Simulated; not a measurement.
Refining one setting for LaF3 (I4/mmm, 4 atoms in the cell)

```
CELL_PARAMETERS angstrom
     -1.94538     1.94538     3.34215
      1.94538    -1.94538     3.34215
      1.94538     1.94538    -3.34215
ATOMIC_POSITIONS crystal
  La 0.00000 0.00000 0.00000
  F  0.75000 0.25000 0.50000
  F  0.25000 0.75000 0.50000
  F  0.50000 0.50000 0.00000
```

Level of theory: HSE06, default PAW files made with PBE (plane waves).

The starting cell comes from a database of computed structures (which also holds hypothetical and non-ambient phases and stackings), without a prior relaxation at this level. Its lattice was rescaled by a random factor within 2.5 % of one. In the base run, with a pressure of about -3 GPa the cell is away from its equilibrium volume at this level. The program's pressure includes its estimate of the finite-basis (Pulay) stress. Another mesh or the band path of this cell gives a smaller gap, so this value is not converged in the mesh.

Held fixed: basis.ecutwfc = 420 eV; kpoints.mp_grid.shift = 0.5 0.5 0.5; hamiltonian.xc = hse06; hamiltonian.pseudopotentials = {kind: paw} (the program's default PAW files); scf.occupations.method = fixed.

ΔF is the free energy per atom less that of the last row (8 8 8).

| kpoints.mp_grid.grid | ΔF (meV/atom) | pressure (GPa) | gap on the mesh (eV) | k-points |
|---|---|---|---|---|
| 4 4 4 | -0.01 | -3.42 | 7.735 | 11 |
| 5 5 5 | 0.01 | -3.42 | 7.437 | 18 |
| 6 6 6 | 0.02 | -3.42 | 7.538 | 28 |
| 8 8 8 | 0.00 | -3.42 | 7.464 | 56 |

Energy within 5 meV/atom of the last row: from kpoints.mp_grid.grid = 4 4 4 on, the coarsest one.

Pressure within 0.05 GPa of the last row: from kpoints.mp_grid.grid = 4 4 4 on, the coarsest one. The value it settles on is -3.42 GPa at this level of theory and with the other settings as held.

The gap is read on the k-point mesh of the run and can differ from the gap over the whole zone at this level.

Keys are those of the program.
